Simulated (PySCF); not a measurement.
Gas-phase reaction: 3 MoOF4 + 3 F2 → 3 MoF6 + O3

Computed with PySCF and rigid-rotor harmonic-oscillator thermochemistry at 1 bar. † marks an energy on the PBE0/def2-TZVP geometry and frequencies; other levels use their own. MP2 and CCSD(T) freeze the core. All species are closed-shell singlets. B3LYP is the form with VWN-RPA correlation. Mo: scalar-relativistic def2 core potential, no spin-orbit coupling. MP2 isn't extrapolated to the basis-set limit; its ΔH°(298 K) is -523.0 kJ in def2-SVP and -554.0 kJ in def2-TZVPP. CCSD(T) isn't extrapolated to the basis-set limit. The harmonic model lacks anharmonicity and excited electronic states, which grow with temperature; levels with a mode under 35 cm⁻¹ are left out. Strong static correlation: O3. Soft modes under 120 cm⁻¹ make the harmonic entropy rough for MoOF4, MoF6. Warning, large T1 diagnostic: MoF6, MoOF4, O3 (CCSD(T)/def2-SVP†).

| level | ΔE electronic, kJ | ΔH°(298 K), kJ | ΔS°(298 K), J/K | ΔG°(1200 K), kJ |
|---|---|---|---|---|
| B3LYP/def2-TZVP† | -670 | -662 | -325 | -285 |
| CCSD(T)/def2-SVP† | -556 | -547 | -325 | -171 |
| MP2/def2-SVP† | -531 | -523 | -325 | -146 |
| MP2/def2-TZVPP† | -562 | -554 | -325 | -177 |
| PBE/def2-SVP | -825 | -817 | -329 | -436 |
| PBE0/def2-SVP† | -727 | -719 | -325 | -343 |
| LDA/def2-TZVP† | -896 | -888 | -325 | -511 |
ΔH° is lowest at LDA/def2-TZVP† and highest at MP2/def2-SVP†. No reference value is set beside these.
